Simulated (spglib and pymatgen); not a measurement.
```cif
data_B8Rh8Tb2
_chemical_formula_sum 'Tb2 B8 Rh8'
_space_group_name_H-M_alt 'P 1'
_space_group_IT_number 1
_cell_length_a 5.34757
_cell_length_b 5.34757
_cell_length_c 7.47644
_cell_angle_alpha 90.000
_cell_angle_beta 90.000
_cell_angle_gamma 90.000
loop_
_space_group_symop_operation_xyz
  'x, y, z'
loop_
_atom_site_label
_atom_site_type_symbol
_atom_site_fract_x
_atom_site_fract_y
_atom_site_fract_z
_atom_site_occupancy
Tb1 Tb 0.00000 0.00000 0.00000 1
Tb2 Tb 0.50000 0.50000 0.50000 1
B1 B 0.83115 0.50000 0.15139 1
B2 B 0.00000 0.33115 0.65139 1
B3 B 0.16885 0.50000 0.15139 1
B4 B 0.00000 0.66885 0.65139 1
B5 B 0.33115 0.00000 0.34861 1
B6 B 0.50000 0.16885 0.84861 1
B7 B 0.66885 0.00000 0.34861 1
B8 B 0.50000 0.83115 0.84861 1
Rh1 Rh 0.25100 0.50000 0.85573 1
Rh2 Rh 0.00000 0.75100 0.35573 1
Rh3 Rh 0.74900 0.50000 0.85573 1
Rh4 Rh 0.00000 0.24900 0.35573 1
Rh5 Rh 0.75100 0.00000 0.64427 1
Rh6 Rh 0.50000 0.74900 0.14427 1
Rh7 Rh 0.24900 0.00000 0.64427 1
Rh8 Rh 0.50000 0.25100 0.14427 1
```

Task: Reduce this cell to its standard setting and name the space group.

Result: Tetragonal, point group 4/mmm, Pearson symbol tP18; the primitive cell holds 18 atoms. Sites, in one of the equivalent choices of origin:

Space group P4₂/nmc, origin choice 1 (No. 137); a = b = 5.348 Å, c = 7.476 Å, α = β = γ = 90.00°

| atom | site | symmetry | x | y | z |
|---|---|---|---|---|---|
| Tb | 2a | -4m2 | 0.0000 | 0.0000 | 0.0000 |
| B | 8g | .m. | 0.3312 | 0.0000 | 0.3486 |
| Rh | 8g | .m. | 0.0000 | 0.2490 | 0.3557 |

The structure is the DFT-relaxed one (GGA, GGA+U or r2SCAN) of Materials Project entry mp-1178967. (spglib and pymatgen; tolerance 0.01 Å.)
